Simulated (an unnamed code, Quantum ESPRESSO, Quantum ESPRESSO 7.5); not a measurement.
# Band edges of Mo2NOF MXene, 1 layer under strain

Aim: band edges, gap and stiffness of Mo2NOF MXene, 1 layer under biaxial strain.

Program: Quantum ESPRESSO 7.5. Level of theory: plane-wave DFT, PBE, GBRV ultrasoft pseudopotentials (geometry by the unnamed code with PAW datasets; geometry under PBE). Results are calculated unless marked as measured.

### Step 1. The starting structure

The cell holds 5 atoms: 1 F, 2 Mo, 1 N and 1 O. Its edges and angles: a = 2.953 Å, b = 2.953 Å, c = 19.420 Å, α = 90.0°, β = 90.0°, γ = 120.0°. It derives from Mo2NOF. Vacuum lies along c.

### Step 2. Relaxation with the unnamed code

A relaxation in the unnamed code fixes the structure of this slab for the runs on it.

input.yaml reads:

```yaml
crystal:
  lattice:
    - [2.953236, 0.0, 0.0]
    - [-1.476618, 2.5575773994, 0.0]
    - [0.0, 0.0, 19.4199344236]
  atoms:
    - { symbol: F, position: [0.3333333333, 0.6666666667, 0.3862010981] }
    - { symbol: Mo, position: [0.6666666667, 0.3333333333, 0.4355579421] }
    - { symbol: "N", position: [0.0, 0.0, 0.4955616589] }
    - { symbol: Mo, position: [0.3333333333, 0.6666666667, 0.5555653757] }
    - { symbol: O, position: [0.6666666667, 0.3333333333, 0.6137989019] }
kpoints:
  mp_grid: { grid: [12, 12, 1] }
hamiltonian:
  xc: pbe
scf:
  occupations: { method: fermi_dirac, width: 0.05 }
  convergence: { dr2_threshold: 1.0e-08 }
efield:
  axis: 3
  dipole_correction: true
  ramp_position: 0.97
  ramp_width: 0.04
relax:
  f_tol: 0.01
  cell: { fix: [c, alpha, beta] }
output:
  write_potential: true
  write_density: true
  volumetric_format: npy
```

The run is started by

```
dft run input.yaml --threads 4 --pin off --max-ram 8192MiB --backend cpu --events-out ev --progress --plain --runs-dir out
```

Numbers of over 12 decimals in the logs are rounded to 6 here.

What it wrote:

```text
Warning: relax.cell: scf.convergence.dr2_threshold = 1e-8 eV is looser than the 5e-10 eV advised for a relaxation that steers and ends on the stress (1e-10 eV for each atom of the cell: 5). What an SCF threshold leaves in a stress goes as its square root, and in the free energy as the threshold itself, and one threshold admits the most on a small cell: [figures from the program's tests cut] Set scf.convergence.dr2_threshold to 5e-10 eV or tighter. The threshold is an SCF's pass mark: one that does not reach it within its budget of iterations ends unconverged, or closes short of it on a stop that the run arms, and scf.convergence.dr2_threshold's page says what that costs each kind of run
Engine: dft, aarch64-unknown-linux-gnu
Pseudopotentials: kind: paw
Pseudopotential: F, paw, valence charge 7, recommended cutoff 420 eV (normal), F.paw
Pseudopotential: Mo, paw, valence charge 14, recommended cutoff 420 eV (normal), Mo.paw
Pseudopotential: N, paw, valence charge 5, recommended cutoff 420 eV (normal), N.paw
Pseudopotential: O, paw, valence charge 6, recommended cutoff 420 eV (normal), O.paw
Functional definition: PBE
  parameter kappa = 0.804
  parameter beta = 0.066725
  exchange = pbe_x(kappa = kappa, mu = beta*pi^2/3)
  correlation = pbe_c(beta = beta)
Crystal: 5 atoms, lattice volume = 146.681 Å³
Basis set: ecut = 420 eV, 2825 PW (Γ), exchange–correlation on 40×40×270 points (8 copies of the dense FFT grid, shifted against one another)
Bands: 28, of which v1, the nominal top of the filled ones, is band 23 counted from 1 (22 counted from 0)
Symmetry: 6 space group operations
Space group: P3m1 (ITA 156), of the structure as read, at distance tolerance 5.3e-5 Å
k-points: 19 of 144 (time reversal used)
Non-local potential: F, projectors of the file, l = 0: 2, l = 1: 2, l = 2: 1
Non-local potential: Mo, projectors of the file, l = 0: 3, l = 1: 2, l = 2: 2, l = 3: 1
Non-local potential: N, projectors of the file, l = 0: 2, l = 1: 2, l = 2: 1
Non-local potential: O, projectors of the file, l = 0: 2, l = 1: 2, l = 2: 1
PAW form: soft (Blöchl's): semilocal exchange-correlation on the pseudo side does not see the compensation charge
PAW one-centre angular grid: F, 110 points (default); XC on 64 Gauss nodes
PAW one-centre angular grid: Mo, 590 points (default); XC on 64 Gauss nodes
PAW one-centre angular grid: N, 110 points (default); XC on 64 Gauss nodes
PAW one-centre angular grid: O, 110 points (default); XC on 64 Gauss nodes
Initial density: superposition of atomic densities (neutral atoms: chi_scale 0, normalization atom), corrected by the library's trained network
Initial wavefunctions: pseudopotential atomic-orbital guess
Functional: x = pbe(κ = 0.804, μ = 0.219515), c = pbe(β = 0.066725)
SCF iter   1: F=—  HF=-11669.162498 eV  |F-HF|=—  |Δ(HF+E_count)|=         —  Δρ=7.21e-3  dr2=9.28e-2  ethr=1.77e-3  p=-0.132 e·Å  D=-1.63e-1 V/Å  ΔV_dip=3.17 eV  dr2_dipole=6.69e-4  V_vac-E_F(+/−)=5.92/2.75 eV  ⟨swp⟩=9.6  Hψ=3221  notcnv=0
efield: sawtooth ramp at fractional position 0.9700 (set: `efield.ramp_position`, or a place that a band, a saddle search or an elastic batch's reference lends), width 0.0400; the density the first Hamiltonian is built on has a dipole p = -0.132 e·Å; the dipole correction subtracts the counter field D = -1.63e-1 V/Å, which shifts the + side's vacuum level by +3.17 eV against the − side's; the planar-averaged density in the ramp window peaks in size at 9.4e-5 e/Å³
preconditioner: auto → LDOS  [metal: Δε(μ)=0.065 eV  Ē_g=10.679 eV  σ=0.050 eV  W_gap=0.29  n_scr=12 (ndim 8)  ℏωp=16.8 eV  f_vac=0.647  D(μ)=5.24/eV (n_scr^D=44)  β→1.0]
SCF iter   2: F=—  HF=-11669.154023 eV  |F-HF|=—  |Δ(HF+E_count)|=   8.47e-3  Δρ=3.69e-3  dr2=1.88e-2  ethr=2.02e-4  p=-0.156 e·Å  D=-1.93e-1 V/Å  ΔV_dip=3.75 eV  dr2_dipole=5.39e-4  V_vac-E_F(+/−)=6.07/2.33 eV  ⟨swp⟩=3.7  Hψ=1252  notcnv=0
SCF iter   3: F=—  HF=-11669.151130 eV  |F-HF|=—  |Δ(HF+E_count)|=   2.89e-3  Δρ=2.01e-3  dr2=9.23e-3  ethr=4.09e-5  p=-0.157 e·Å  D=-1.93e-1 V/Å  ΔV_dip=3.75 eV  dr2_dipole=1.26e-4  V_vac-E_F(+/−)=5.99/2.23 eV  ⟨swp⟩=2.8  Hψ=1204  notcnv=0
SCF iter   4: F=—  HF=-11669.150049 eV  |F-HF|=—  |Δ(HF+E_count)|=   1.08e-3  Δρ=8.05e-4  dr2=1.20e-3  ethr=2.01e-5  p=-0.162 e·Å  D=-2.00e-1 V/Å  ΔV_dip=3.87 eV  dr2_dipole=4.56e-6  V_vac-E_F(+/−)=6.00/2.12 eV  ⟨swp⟩=2.3  Hψ=794  notcnv=0
SCF iter   5: F=—  HF=-11669.149960 eV  |F-HF|=—  |Δ(HF+E_count)|=   8.91e-5  Δρ=2.41e-4  dr2=1.67e-4  ethr=2.61e-6  p=-0.164 e·Å  D=-2.02e-1 V/Å  ΔV_dip=3.92 eV  dr2_dipole=1.37e-5  V_vac-E_F(+/−)=5.99/2.07 eV  ⟨swp⟩=2.4  Hψ=936  notcnv=0
SCF iter   6: F=—  HF=-11669.149973 eV  |F-HF|=—  |Δ(HF+E_count)|=   1.26e-5  Δρ=6.42e-5  dr2=2.07e-5  ethr=3.64e-7  p=-0.164 e·Å  D=-2.02e-1 V/Å  ΔV_dip=3.93 eV  dr2_dipole=3.86e-6  V_vac-E_F(+/−)=5.99/2.06 eV  ⟨swp⟩=2.3  Hψ=772  notcnv=0
SCF iter   7: F=—  HF=-11669.149966 eV  |F-HF|=—  |Δ(HF+E_count)|=   6.89e-6  Δρ=3.86e-5  dr2=8.96e-6  ethr=4.49e-8  p=-0.164 e·Å  D=-2.02e-1 V/Å  ΔV_dip=3.92 eV  dr2_dipole=1.40e-6  V_vac-E_F(+/−)=5.99/2.07 eV  ⟨swp⟩=2.1  Hψ=796  notcnv=0
SCF iter   8: F=—  HF=-11669.149967 eV  |F-HF|=—  |Δ(HF+E_count)|=   1.16e-6  Δρ=1.18e-5  dr2=7.09e-7  ethr=1.95e-8  p=-0.164 e·Å  D=-2.02e-1 V/Å  ΔV_dip=3.92 eV  dr2_dipole=1.21e-7  V_vac-E_F(+/−)=5.99/2.07 eV  ⟨swp⟩=1.2  Hψ=549  notcnv=0
SCF iter   9: F=—  HF=-11669.149968 eV  |F-HF|=—  |Δ(HF+E_count)|=   4.76e-7  Δρ=3.03e-6  dr2=3.63e-8  ethr=1.54e-9  p=-0.164 e·Å  D=-2.02e-1 V/Å  ΔV_dip=3.92 eV  dr2_dipole=9.44e-9  V_vac-E_F(+/−)=5.99/2.07 eV  ⟨swp⟩=2.4  Hψ=781  notcnv=0
SCF iter  10: F=-11669.149968 eV  HF=-11669.149968 eV  |F-HF|=1.31e-8  |Δ(HF+E_count)|=   7.63e-8  Δρ=1.14e-6  dr2=4.80e-9  ethr=2.17e-11  p=-0.164 e·Å  D=-2.02e-1 V/Å  ΔV_dip=3.92 eV  dr2_dipole=8.46e-10  V_vac-E_F(+/−)=5.99/2.07 eV  ⟨swp⟩=11.7  Hψ=4496  notcnv=0
SCF 1 converged in 10 iterations: F = -11669.149968 eV  dr2 = 4.80e-9
  greatest PAW one-centre occupation: 0.998 electrons in one spin orbital (limit 2), on the Mo atom at site 1 (counted from 0), in its partial waves of l = 0
relax step   1: F+E_penalty+E_count = -11669.14996772 eV  Δ(F+E_penalty+E_count) = +0.000e0 eV  max|allowed force component| = 7.339e0 eV/Å  Δτ_max = 0.0000 Å  P = +15.408 GPa  Ω = 146.681 Å³  fix = [c, alpha, beta]  reactions: c +12.799 GPa  (10 SCF iters, accepted)
Crystal: 5 atoms, lattice volume = 155.007 Å³
[...]
relax step   9: F+E_penalty+E_count = -11671.77379793 eV  Δ(F+E_penalty+E_count) = -7.994e-3 eV  max|allowed force component| = 2.137e-2 eV/Å  Δτ_max = 0.0147 Å  P = +0.019 GPa  Ω = 132.746 Å³  energy of the carried Pulay correction = +2.003e-2 eV  fix = [c, alpha, beta]  reactions: c +0.098 GPa  (7 SCF iters, accepted)
relax step  10: F+E_penalty+E_count = -11671.77383323 eV  Δ(F+E_penalty+E_count) = -3.529e-5 eV  max|allowed force component| = 1.458e-2 eV/Å  Δτ_max = 0.0014 Å  P = +0.033 GPa  Ω = 132.731 Å³  energy of the carried Pulay correction = +2.006e-2 eV  fix = [c, alpha, beta]  reactions: c +0.111 GPa  (5 SCF iters, accepted)
relax step  11: F+E_penalty+E_count = -11671.77387044 eV  Δ(F+E_penalty+E_count) = -3.721e-5 eV  max|allowed force component| = 6.304e-4 eV/Å  Δτ_max = 0.0004 Å  P = +0.036 GPa  Ω = 132.710 Å³  energy of the carried Pulay correction = +2.009e-2 eV  fix = [c, alpha, beta]  reactions: c +0.102 GPa  (4 SCF iters, accepted)
relax step  12: F+E_penalty+E_count = -11671.76246322 eV  Δ(F+E_penalty+E_count) = +1.141e-2 eV  max|allowed force component| = 9.443e-4 eV/Å  Δτ_max = 0.0000 Å  P = -0.119 GPa  Ω = 132.710 Å³  fix = [c, alpha, beta]  reactions: c -0.000 GPa  stress off target by 1.79e-1 GPa on what of the cell is left free  SCF on the basis re-selected at this cell (its energy is not comparable with the rows above)  (5 SCF iters)
relax step  13: F+E_penalty+E_count = -11671.76311520 eV  Δ(F+E_penalty+E_count) = -6.520e-4 eV  max|allowed force component| = 9.228e-3 eV/Å  Δτ_max = 0.0029 Å  P = +0.023 GPa  Ω = 132.396 Å³  energy of the carried Pulay correction = +4.996e-4 eV  fix = [c, alpha, beta]  reactions: c +0.009 GPa  (6 SCF iters, accepted)
iter 1 solved again at ethr=6.37e-7 eV; its pass at ethr=3.10e-3 eV (dr2=2.93e-4 eV) is discarded
SCF iter   1: F=—  HF=-11671.762675 eV  |F-HF|=—  |Δ(HF+E_count)|=         —  Δρ=1.24e-5  dr2=3.37e-8  ethr=6.37e-7  p=-0.049 e·Å  D=-6.69e-2 V/Å  ΔV_dip=1.30 eV  dr2_dipole=4.48e-10  V_vac-E_F(+/−)=7.09/5.79 eV  ⟨swp⟩=4.0  Hψ=4811  notcnv=0
efield: sawtooth ramp at fractional position 0.9700 (set: `efield.ramp_position`, or a place that a band, a saddle search or an elastic batch's reference lends), width 0.0400; the density the first Hamiltonian is built on has a dipole p = -0.049 e·Å; the dipole correction subtracts the counter field D = -6.69e-2 V/Å, which shifts the + side's vacuum level by +1.30 eV against the − side's; the planar-averaged density in the ramp window peaks in size at 5.6e-6 e/Å³
eigensolver tolerance schedule: the retry pair's looser diagonalisation over-reported the residual by 8685.37 of it (diagonalisation noise at an unbounded share of the residual, at the tolerance the schedule requests for it); recorded, not acted on — ethr = c·dr2/N_el stays at c = 1.0e-1
preconditioner: auto → LDOS  [metal: Δε(μ)=0.117 eV  Ē_g=9.591 eV  σ=0.050 eV  W_gap=0.49  n_scr=14 (ndim 8)  ℏωp=17.7 eV  f_vac=0.591  D(μ)=2.76/eV (n_scr^D=12)  β→1.0]
SCF iter   2: F=—  HF=-11671.762695 eV  |F-HF|=—  |Δ(HF+E_count)|=   2.00e-5  Δρ=6.86e-6  dr2=3.24e-8  ethr=7.33e-11  p=-0.049 e·Å  D=-6.69e-2 V/Å  ΔV_dip=1.30 eV  dr2_dipole=2.55e-10  V_vac-E_F(+/−)=7.09/5.79 eV  ⟨swp⟩=4.7  Hψ=1787  notcnv=0
SCF iter   3: F=-11671.762695 eV  HF=-11671.762695 eV  |F-HF|=1.30e-9  |Δ(HF+E_count)|=   7.96e-9  Δρ=1.21e-6  dr2=7.68e-10  ethr=2.17e-11  p=-0.049 e·Å  D=-6.69e-2 V/Å  ΔV_dip=1.30 eV  dr2_dipole=1.16e-10  V_vac-E_F(+/−)=7.09/5.79 eV  ⟨swp⟩=12.1  Hψ=4830  notcnv=0
SCF 14 converged in 3 iterations: F = -11671.762695 eV  dr2 = 7.68e-10
relax step  14: F+E_penalty+E_count = -11671.76269472 eV  Δ(F+E_penalty+E_count) = +4.205e-4 eV  max|allowed force component| = 9.225e-3 eV/Å  Δτ_max = 0.0000 Å  P = +0.019 GPa  Ω = 132.396 Å³  fix = [c, alpha, beta]  reactions: c +0.007 GPa  stress off target by 2.44e-2 GPa on what of the cell is left free  SCF on the basis re-selected at this cell (its energy is not comparable with the rows above)  (3 SCF iters)
basis re-selected at this cell: Δ(F+E_penalty+E_count) = +4.205e-4 eV, ΔP = -0.004 GPa vs the last step (what re-selecting the basis moved, of the pressure what is left beyond the Pulay correction that the steps carried, after the strain that the cell walked since its last selection, with what the two solves' SCF thresholds leave and, on support functions, any second-order correction that the steps lacked; it is no m [...]
WARN: The output density's exchange-correlation potential varies sharply where the density is thin. Do not read a vacuum level from v_tot or v_xc, or from such a field of the output density. On a cell that repeats whose density bears no net charge and no dipole along the vacuum's axis use v_es (v_loc + v_h of the components); under efield.dipole_correction with no amplitude use v_es + v_field, which holds any externa [...]
SCF converged after 3 iterations
Free energy (F): -11671.762695 eV
Harris-Foulkes:  -11671.762695 eV  (|F-HF|=1.30e-9)
Internal energy: -11671.740361 eV  (E = F + TS)
E sigma→0 (E₀):  -11671.751528 eV
Entropy (-TS):   -0.022333 eV (-4.467 meV/atom)
Fermi energy:    2.500290 eV
Dipole field:    D = -0.066881 V/Å  (p = -0.048935 e·Å, saw-weighted, corrected)
Work function:   Φ+ = 7.0927 eV   Φ− = 5.7939 eV
Levels:          The Fermi level and band energies are counted from a zero that moves with the ramp; work functions are not
--- Per-component energies (eV) ---
  E_band       = -797.534519
  E_kinetic    = 1395.405183
  E_local      = -41294.179761  (includes V_loc(G=0)·N_el)
  E_nonlocal   = 452.470466
  E_hartree    = 19892.886484
  E_xc         = -580.094028
  E_vxc        = -730.286243  (∫ρ·V_xc dr)
  E_paw        = -6887.169722  (= ΣΔE_a)
  E_vpaw       = -407.049171  (= ΣTr[D̂ρ^β])
  E_aug_tail   = 0.004632  (compensation charges beyond the density's cutoff)
  E_efield     = 0.001636  (sawtooth field / dipole correction)
  E_vefield    = 0.326677  (∫n·V_field dr)
  E_ewald      = 15348.934748
  E_smearing   = -0.022333  (= −TS)
  E_closure    = -0.000000  (closes the sum)
  Σ components = -11671.762695   (vs F -11671.762695, Δ=0.00e0)
--- Forces (eV/Å), atoms counted from 1 ---
  atom   1  F      0.00000000     0.00000000     0.00531978
  atom   2  Mo    -0.00000000     0.00000000    -0.00267367
  atom   3  N      0.00000000     0.00000000    -0.00740079
  atom   4  Mo     0.00000000    -0.00000000    -0.00445965
  atom   5  O      0.00000000    -0.00000000     0.00922762
  max |Σ_I F_I| component: 1.33e-5 eV/Å
--- Stress (GPa, compression-positive) ---
        0.024414       0.000000       0.000000
        0.000000       0.024414      -0.000000
        0.000000      -0.000000       0.007403
  P = ⅓ Tr σ = 0.0187 GPa (0.187 kbar)
--- Band table (eV; the first three rows and the last of 19) ---
  k-point 0: bands = [... 19 lower, -0.7100, 0.5833, 1.7307, 1.7307, 2.2356, 2.4361, 2.4361, 4.1115, ... 1 higher]
  k-point 1: bands = [... 19 lower, -0.7905, 0.6607, 1.4618, 1.7481, 2.2086, 2.4489, 2.5911, 4.1452, ... 1 higher]
  k-point 2: bands = [... 19 lower, -0.9704, 0.4583, 1.3357, 1.9381, 2.0338, 2.6293, 2.8921, 4.4644, ... 1 higher]
  k-point 18: bands = [... 19 lower, -1.7890, 1.4837, 2.2338, 2.6676, 2.7429, 3.7325, 3.9238, 5.4308, ... 1 higher]
--- Relaxed structure (12 steps of the walk, 11 accepted, 2 SCFs on fresh bases) ---
  F+E_penalty+E_count = -11671.76269472 eV   max|allowed force component| = 9.225e-3 eV/Å   (the final SCF, on the basis selected at the relaxed cell)
  cell:  # Å, volume = 132.3958 Å³
    - [2.805744, -5.458313150488114e-18, 0]
    - [-1.402872, 2.429845, 0]
    - [0, 0, 19.4199344236]
  atoms:
    - { symbol: F, position: [0.333333, 0.666667, 0.347678] }
    - { symbol: Mo, position: [0.666667, 0.333333, 0.425711] }
    - { symbol: N, position: [4.98686576332213e-19, 0, 0.496245] }
    - { symbol: Mo, position: [0.333333, 0.666667, 0.576471] }
    - { symbol: O, position: [0.666667, 0.333333, 0.640580] }
```

Elapsed: 29 s, on 4 threads of Arm Neoverse V2, shared host; peak memory 0.45 GiB.

Relaxation path:

| step | energy less that of the first step (eV) | largest force component (eV/Å) | pressure (GPa) | volume (Å³) |
| --- | --- | --- | --- | --- |
| 1 | 0.0000 | 7.3390 | 15.41 | 146.68 |
| 2 | -1.6728 | 3.1543 | 3.27 | 155.01 |
| 3 | -2.0482 | 0.8970 | 0.59 | 153.92 |
| 4 | -2.2669 | 1.5313 | -1.06 | 147.91 |
| 5 | -2.4680 | 1.7669 | -1.82 | 138.70 |
| 6 | -2.4384 | 3.0935 | 0.86 | 129.52 |
| 7 | -2.6128 | 0.3636 | 0.40 | 133.92 |
| 8 | -2.6158 | 0.4116 | -0.77 | 133.33 |
| 9 | -2.6238 | 0.0214 | 0.02 | 132.75 |
| 10 | -2.6239 | 0.0146 | 0.03 | 132.73 |
| 11 | -2.6239 | 0.0006 | 0.04 | 132.71 |
| 12* | -2.6125 | 0.0009 | -0.12 | 132.71 |
| 13 | -2.6131 | 0.0092 | 0.02 | 132.40 |
| 14* | -2.6127 | 0.0092 | 0.02 | 132.40 |

Relaxation steps marked * repeat the geometry before them on a plane-wave basis chosen anew for their cell, so energy and pressure can jump there. Relaxation step 6 was tried and not accepted.

| cell as run | before | after | change |
| --- | --- | --- | --- |
| a (Å) | 2.953 | 2.806 | -5.0 % |
| b (Å) | 2.953 | 2.806 | -5.0 % |

The atoms that moved most (Å, along periodic axes as changes of fractional coordinates times the final cell, across vacuum about the mean position):

| atom | dx | dy | dz | length |
| --- | --- | --- | --- | --- |
| F1 | 0.000 | 0.000 | -0.748 | 0.748 |
| O5 | 0.000 | 0.000 | 0.520 | 0.520 |
| Mo4 | 0.000 | 0.000 | 0.406 | 0.406 |
| Mo2 | 0.000 | 0.000 | -0.191 | 0.191 |
| N3 | 0.000 | 0.000 | 0.013 | 0.013 |

The relaxed structure:

```cif
data_structure
_symmetry_space_group_name_H-M 'P 1'
_symmetry_Int_Tables_number 1
_cell_length_a 2.8057
_cell_length_b 2.8057
_cell_length_c 19.4199
_cell_angle_alpha 90.000
_cell_angle_beta 90.000
_cell_angle_gamma 120.000
_cell_volume 132.40
loop_
_atom_site_label
_atom_site_type_symbol
_atom_site_fract_x
_atom_site_fract_y
_atom_site_fract_z
_atom_site_occupancy
F1 F 0.33333 0.66667 0.34768 1
Mo2 Mo 0.66667 0.33333 0.42571 1
N3 N 0.00000 0.00000 0.49624 1
Mo4 Mo 0.33333 0.66667 0.57647 1
O5 O 0.66667 0.33333 0.64058 1
```

This step gave:

| Quantity | Value |
| --- | --- |
| free energy | -11671.7627 eV |
| energy at zero smearing | -11671.7515 eV |
| smearing term TS | 0.02233 eV |
| Fermi energy | 2.500 eV |
| symmetry operations | 6 |
| work function of the upper face | 7.093 eV |
| work function of the lower face | 5.794 eV |
| dipole along the normal | -0.04893 e·Å |

(Continued in part 2 of 2.)

[Logs are printed without paths, hosts, clocks, repeated set-up lines and the standing remarks that a program may print on its own settings, such as how far it seeks lower states.]

[Hosts, paths, dates, database ids (printed as entryN), source tags and the programs' standing remarks are cut or masked in the printed files.]

[Maps of the electrostatic potential energy from the unnamed code leave out the sawtooth potential of an applied field or a dipole correction, so their vacuum need not be flat; planar profiles and work functions include it.]
